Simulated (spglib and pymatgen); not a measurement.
```cif
data_In2La4Ni4
_chemical_formula_sum 'La4 In2 Ni4'
_space_group_name_H-M_alt 'P4/mbm'
_space_group_IT_number 127
_space_group_name_Hall '-P 4 2ab'
_cell_length_a 7.58620
_cell_length_b 7.58620
_cell_length_c 3.85115
_cell_angle_alpha 90.000
_cell_angle_beta 90.000
_cell_angle_gamma 90.000
loop_
_atom_site_label
_atom_site_type_symbol
_atom_site_symmetry_multiplicity
_atom_site_Wyckoff_symbol
_atom_site_fract_x
_atom_site_fract_y
_atom_site_fract_z
_atom_site_occupancy
La1 La 4 h 0.32458 0.17542 0.50000 1
In1 In 2 a 0.00000 0.00000 0.00000 1
Ni1 Ni 4 g 0.11998 0.38002 0.00000 1
```

### Question
Decompose the zone-centre vibrations into irreducible representations and say which are IR or Raman active.

### Answer
Point group 4/mmm, 10 atoms in the primitive cell, 30 modes. Γ = 2A1g + 2A2g + 2B1g + 2B2g + 2Eg + A1u + 3A2u + 2B1u + 6Eu. Acoustic: A2u + Eu. IR active: 2A2u + 5Eu. Raman active: 2A1g + 2B1g + 2B2g + 2Eg. Silent: 2A2g + A1u + 2B1u. (Labels as in phonopy's character tables, standard setting.)

Coordinates from mp-1095144 of the Materials Project (computed, not measured). Worked out with spglib and pymatgen to 0.01 Å.
